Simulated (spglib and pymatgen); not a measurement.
K2Cu(ClF)2: one structure

This cell was written in a non-standard basis with a shifted origin.

```
CELL_PARAMETERS angstrom
     -9.88809    12.48612    -3.10055
     -1.37703    -4.54027     9.13658
      7.30316   -10.01720     8.33357
ATOMIC_POSITIONS crystal
  Cl 0.09094 0.63198 0.63778
  Cl 0.59094 0.63198 0.95010
  Cl 0.09094 0.63198 0.95010
  Cl 0.59094 0.63198 0.63778
  Cu 0.09094 0.63198 0.79394
  Cu 0.59094 0.63198 0.79394
  F  0.80506 0.20366 0.22222
  F  0.73346 0.20366 0.65062
  F  0.37682 0.06030 0.36566
  F  0.44842 0.06030 0.93726
  K  0.09094 0.63198 0.41734
  K  0.59094 0.63198 0.41734
  K  0.59094 0.63198 0.17054
  K  0.09094 0.63198 0.17054
```

Task: Find the space group, the conventional cell and the occupied Wyckoff positions.

Result: Orthorhombic, point group mmm, Pearson symbol oS28; the primitive cell holds 14 atoms. Sites, in one of the equivalent choices of origin:

Space group Cmce (No. 64); a = 14.9375 Å, b = 6.3382 Å, c = 6.3373 Å, α = 90.00°, β = 90.00°, γ = 90.00°

```csv
atom,site,symmetry,x,y,z
K,8d,2..,0.3766,0.0000,0.0000
Cu,4a,2/m..,0.0000,0.0000,0.0000
Cl,8d,2..,0.1562,0.0000,0.0000
F,8f,m..,0.0000,0.2858,0.2858
```

The structure is the DFT-relaxed one (GGA, GGA+U or r2SCAN) of Materials Project entry mp-1023132. Worked out with spglib and pymatgen to 0.01 Å.
